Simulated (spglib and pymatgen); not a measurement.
Space group R32, hexagonal axes (No. 155); a = 7.224 Å, b = 7.224 Å, c = 27.142 Å, α = 90.00°, β = 90.00°, γ = 120.00°

```json
[
 {"atom": "Er", "site": "6c", "symmetry": "3.", "x": "0.0000", "y": "0.0000", "z": "0.1669"},
 {"atom": "Al", "site": "18f", "symmetry": "1", "x": "0.0035", "y": "0.3367", "z": "0.0995"},
 {"atom": "Al", "site": "6c", "symmetry": "3.", "x": "0.0000", "y": "0.0000", "z": "0.0522"},
 {"atom": "Al", "site": "9e", "symmetry": ".2", "x": "0.2090", "y": "0.2090", "z": "0.5000"},
 {"atom": "Al", "site": "6c", "symmetry": "3.", "x": "0.0000", "y": "0.0000", "z": "0.3871"},
 {"atom": "Al", "site": "6c", "symmetry": "3.", "x": "0.0000", "y": "0.0000", "z": "0.2816"},
 {"atom": "Al", "site": "9d", "symmetry": ".2", "x": "0.0000", "y": "0.6661", "z": "0.0000"},
 {"atom": "Ni", "site": "18f", "symmetry": "1", "x": "0.3401", "y": "0.3401", "z": "0.4182"}
]
```

**Question.** Decompose the zone-centre vibrations into irreducible representations and say which are IR or Raman active.

**Answer.** Point group 32, 26 atoms in the primitive cell, 78 modes. Γ = 12A1 + 14A2 + 26E. Acoustic: A2 + E. IR active: 13A2 + 25E. Raman active: 12A1 + 25E. Silent: none. (Labels as in phonopy's character tables, standard setting.)

**Question.** State what symmetry allows for the dielectric, piezoelectric and elastic tensors.

**Answer.** 
| Quantity | Result |
|---|---|
| Point group | 32 |
| Centre of inversion | no |
| Chiral (Sohncke) group | yes |
| Spontaneous polarisation | forbidden |
| Dielectric tensor | 2 independent; non-zero ε11, ε22, ε33 |
| Piezoelectric tensor | 2 independent; non-zero d11, d12, d14, d25, d26 |
| Elastic tensor | 6 independent; non-zero C11, C12, C13, C14, C22, C23, C24, C33, C44, C55, C56, C66 |

(Cartesian frame: a along x, b in the xy plane; Voigt indices.)

The structure is the DFT-relaxed one (GGA, GGA+U or r2SCAN) of Materials Project entry mp-571253. By spglib and pymatgen, symprec 0.01 Å.
